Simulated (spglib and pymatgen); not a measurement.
Cs$_{2}$InAgBr$_{6}$: a form to analyse

Space group Fm-3m (No. 225); a = 11.224 Å, b = 11.224 Å, c = 11.224 Å, α = 90.00°, β = 90.00°, γ = 90.00°

| atom | site | symmetry | x | y | z |
|---|---|---|---|---|---|
| Cs | 8c | -43m | 0.2500 | 0.2500 | 0.2500 |
| In | 4a | m-3m | 0.0000 | 0.0000 | 0.0000 |
| Ag | 4b | m-3m | 0.5000 | 0.5000 | 0.5000 |
| Br | 24e | 4m.m | 0.0000 | 0.0000 | 0.2440 |

### Question
Which lines does a powder of this crystal give with Cu Kα radiation (λ = 1.54184 Å)?

### Answer
Simulated powder pattern, Cu Kα, λ = 1.54184 Å (kinematic, ideal powder, no thermal factors, no anomalous dispersion; the 30 strongest lines at most, above 1 %, up to 2θ = 90°):

```
2θ (°)  d (Å)  I/Imax (%)             hkl
------  -----  ----------  --------------
15.79   5.612          11           (200)
22.40   3.968          54           (220)
27.53   3.240          56           (222)
31.89   2.806         100           (400)
35.78   2.510         5.4           (420)
39.33   2.291          25           (422)
45.73   1.984          71           (440)
48.67   1.871         2.7     (442)+(600)
51.49   1.775          11           (620)
54.21   1.692          24           (622)
56.83   1.620          25           (444)
59.38   1.556         1.2           (640)
61.86   1.500          13           (642)
66.66   1.403          11           (800)
69.00   1.361         1.4     (644)+(820)
71.30   1.323         6.0     (822)+(660)
73.57   1.287         9.7           (662)
75.81   1.255          31           (840)
80.23   1.196         3.1           (664)
84.59   1.146          24           (844)
88.93   1.101         7.2  (862)+(10 2 0)
```

Coordinates from mp-1113554 of the Materials Project (computed, not measured). By spglib and pymatgen, symprec 0.01 Å.
